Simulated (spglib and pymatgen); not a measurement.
Simulated powder pattern, Cu Kα1, λ = 1.54056 Å (kinematic, ideal powder, no thermal factors, no anomalous dispersion; the 14 strongest lines at most, above 1 %, up to 2θ = 90°):

| 2θ (°) | I/Imax (%) |
|---|---|
| 12.35 | 23 |
| 18.90 | 22 |
| 23.99 | 52 |
| 28.01 | 64 |
| 28.74 | 42 |
| 28.75 | 100 |
| 29.84 | 16 |
| 33.22 | 35 |
| 37.77 | 21 |
| 41.91 | 30 |
| 41.92 | 24 |
| 47.34 | 16 |
| 50.92 | 22 |
| 56.33 | 30 |

Problem. Pick the candidate that matches the pattern.
A) Sr2Bi2O5, Pnma (No. 62), a = 14.3261 Å, b = 6.2078 Å, c = 7.6753 Å, α = β = γ = 90.00°
B) BaSrO2, R-3m, hexagonal axes (No. 166), a = b = 3.8212 Å, c = 18.7710 Å, α = β = 90.00°, γ = 120.00°
C) SrTiO3, I4/mcm (No. 140), a = b = 5.5316 Å, c = 7.8294 Å, α = β = γ = 90.00°
D) Sr2CuO4, I4/mmm (No. 139), a = b = 3.8513 Å, c = 12.2778 Å, α = β = γ = 90.00°

Solution. A, Sr2Bi2O5, Pnma (No. 62), a = 14.3261 Å, b = 6.2078 Å, c = 7.6753 Å, α = β = γ = 90.00°

Other candidates: Sr2CuO4, DFT-relaxed, Materials Project mp-754322; BaSrO2, DFT-relaxed, Materials Project mp-1227311; SrTiO3, DFT-relaxed, Materials Project mp-551830.

Coordinates from mp-23357 of the Materials Project (computed, not measured). Worked out with spglib and pymatgen to 0.01 Å.
